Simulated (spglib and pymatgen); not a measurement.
The cell below is in an arbitrary setting: basis, origin, orientation and order of atoms are not standard.

```cif
data_O12Sr4Ta2Tb2
_chemical_formula_sum 'O12 Sr4 Ta2 Tb2'
_space_group_name_H-M_alt 'P 1'
_space_group_IT_number 1
_cell_length_a 14.33499
_cell_length_b 10.16149
_cell_length_c 8.35154
_cell_angle_alpha 113.628
_cell_angle_beta 124.740
_cell_angle_gamma 19.548
loop_
_space_group_symop_operation_xyz
  'x, y, z'
loop_
_atom_site_label
_atom_site_type_symbol
_atom_site_fract_x
_atom_site_fract_y
_atom_site_fract_z
_atom_site_occupancy
O1 O 0.99357 0.51256 0.88331 1
O2 O 0.57656 0.70443 0.54970 1
O3 O 0.55240 0.94656 0.35195 1
O4 O 0.50418 0.49478 0.30373 1
O5 O 0.13284 0.64815 0.10598 1
O6 O 0.26770 0.54611 0.60598 1
O7 O 0.34008 0.75576 0.85195 1
O8 O 0.29186 0.30398 0.80373 1
O9 O 0.96163 0.12704 0.38331 1
O10 O 0.71142 0.60239 0.04970 1
O11 O 0.85069 0.73798 0.27237 1
O12 O 0.88263 0.12350 0.77237 1
Sr1 Sr 0.22004 0.07928 0.11806 1
Sr2 Sr 0.62422 0.17126 0.03762 1
Sr3 Sr 0.20466 0.09082 0.61806 1
Sr4 Sr 0.63960 0.15972 0.53762 1
Ta1 Ta 0.92213 0.12527 0.57784 1
Ta2 Ta 0.42213 0.12527 0.07784 1
Tb1 Tb 0.42213 0.12527 0.57784 1
Tb2 Tb 0.92213 0.12527 0.07784 1
```

Task: Reduce this cell to its standard setting and name the space group.

Result: Monoclinic, point group 2/m, Pearson symbol mP20; the primitive cell holds 20 atoms. Sites, in one of the equivalent choices of origin:

Space group P2₁/c (No. 14); a = 5.8489 Å, b = 5.9615 Å, c = 10.1615 Å, α = γ = 90.00°, β = 124.91°

```tsv
atom	site	symmetry	x	y	z
Sr	4e	1	0.2423	0.4598	0.2519
Tb	2d	-1	0.5000	0.0000	0.5000
Ta	2a	-1	0.0000	0.0000	0.0000
O	4e	1	0.3174	0.0281	0.2336
O	4e	1	0.1438	0.2259	0.4516
O	4e	1	0.7660	0.1945	0.0413
```

Structure: Materials Project mp-1208756, relaxed with DFT. (spglib and pymatgen; tolerance 0.01 Å.)
